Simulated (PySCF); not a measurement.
Gas-phase reaction: 2 B3N3Cl3H3 ⇌ BCl2NH2 + 4 N + H2BNH2 + 4 BCl

Method: PySCF energies plus ideal-gas RRHO corrections (1 bar). † marks an energy on the PBE0/def2-TZVP geometry and frequencies; other levels use their own. 6-31G* has spherical d functions here. Open shells (unrestricted): N (multiplicity 4); the rest are closed-shell singlets. B3LYP is the form with VWN-RPA correlation. BCl2NH2, H2BNH2: computed as isolated molecules; such fragments, hydroxides, amides, oligomers or adducts are transient or little studied in the gas. The harmonic model lacks anharmonicity and excited electronic states, which grow with temperature; levels with a mode under 35 cm⁻¹ are left out. Internal rotation in BCl2NH2 is treated as a harmonic vibration of one conformer, which makes the entropy rough. Soft modes under 120 cm⁻¹ make the harmonic entropy rough for B3N3Cl3H3.

ΔH° and ΔS° at 298 K: B3LYP/6-31G* 4123 kJ, 1227 J/K; B3LYP/def2-TZVP† 4093 kJ, 1225 J/K; HF/6-31G* 3010 kJ, 1233 J/K; M06-2X/def2-TZVP† 4195 kJ, 1225 J/K.

**Question.** With the heat capacities included, give log10 K (1 bar) at 1000, 1200, 1400, 1600, 2500 K from B3LYP/6-31G*, B3LYP/def2-TZVP†, HF/6-31G*, M06-2X/def2-TZVP†.

**Answer.** 
```
T (K)  B3LYP/6-31G*  B3LYP/def2-TZVP†  HF/6-31G*  M06-2X/def2-TZVP†
-----  ------------  ----------------  ---------  -----------------
1000         -150.9            -149.4      -92.3             -154.7
1200         -115.1            -113.9      -66.1             -118.3
1400          -89.6             -88.5      -47.5              -92.3
1600          -70.5             -69.6      -33.6              -72.9
2500          -22.6             -22.1        1.2              -24.2
```
